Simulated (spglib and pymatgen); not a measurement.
# MgSnP2 structure problem

Data:

```yaml
crystal:
  lattice:
    - [-2.95024, 2.95024, 5.74375]
    - [2.95024, -2.95024, 5.74375]
    - [2.95024, 2.95024, -5.74375]
  atoms:
    - { symbol: Mg, position: [0.25000, 0.75000, 0.50000] }
    - { symbol: Mg, position: [0.50000, 0.50000, 0.00000] }
    - { symbol: Sn, position: [0.75000, 0.25000, 0.50000] }
    - { symbol: Sn, position: [0.00000, 0.00000, 0.00000] }
    - { symbol: P, position: [0.12056, 0.12500, 0.49556] }
    - { symbol: P, position: [0.87500, 0.37056, 0.99556] }
    - { symbol: P, position: [0.62944, 0.62500, 0.50444] }
    - { symbol: P, position: [0.37500, 0.87944, 0.00444] }
```

Task: What is the symmetry of this crystal? Give space group, standard cell and sites.

Result: Tetragonal, point group -42m, Pearson symbol tI16, chalcopyrite structure; the primitive cell holds 8 atoms. Sites, in one of the equivalent choices of origin:

Space group I-42d (No. 122); a = b = 5.900 Å, c = 11.488 Å, α = β = γ = 90.00°

| atom | site | symmetry | x | y | z |
|---|---|---|---|---|---|
| Mg | 4b | -4.. | 0.0000 | 0.0000 | 0.5000 |
| Sn | 4a | -4.. | 0.0000 | 0.0000 | 0.0000 |
| P | 8d | .2. | 0.2500 | 0.2544 | 0.3750 |

The structure is the DFT-relaxed one (GGA, GGA+U or r2SCAN) of Materials Project entry mp-1009083. Worked out with spglib and pymatgen to 0.01 Å.
